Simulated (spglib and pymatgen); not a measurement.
Space group Pnma (No. 62); a = 11.247 Å, b = 4.310 Å, c = 14.032 Å, α = 90.00°, β = 90.00°, γ = 90.00°

```json
[
 {"atom": "Ba", "site": "4c", "symmetry": ".m.", "x": "0.2717", "y": "0.2500", "z": "0.0041"},
 {"atom": "La", "site": "4c", "symmetry": ".m.", "x": "0.0097", "y": "0.2500", "z": "0.7598"},
 {"atom": "Cu", "site": "4c", "symmetry": ".m.", "x": "0.2414", "y": "0.2500", "z": "0.2835"},
 {"atom": "Se", "site": "4c", "symmetry": ".m.", "x": "0.0579", "y": "0.2500", "z": "0.3822"},
 {"atom": "Se", "site": "4c", "symmetry": ".m.", "x": "0.2445", "y": "0.7500", "z": "0.1817"},
 {"atom": "Se", "site": "4c", "symmetry": ".m.", "x": "0.4120", "y": "0.2500", "z": "0.3945"}
]
```

Problem. Do the factor-group analysis of the Γ-point phonons.

Solution. Point group mmm, 24 atoms in the primitive cell, 72 modes. Γ = 12Ag + 6B1g + 12B2g + 6B3g + 6Au + 12B1u + 6B2u + 12B3u. Acoustic: B1u + B2u + B3u. IR active: 11B1u + 5B2u + 11B3u. Raman active: 12Ag + 6B1g + 12B2g + 6B3g. Silent: 6Au. (Labels as in phonopy's character tables, standard setting.)

Coordinates from mp-541430 of the Materials Project (computed, not measured). Analysis: spglib and pymatgen, 0.01 Å.
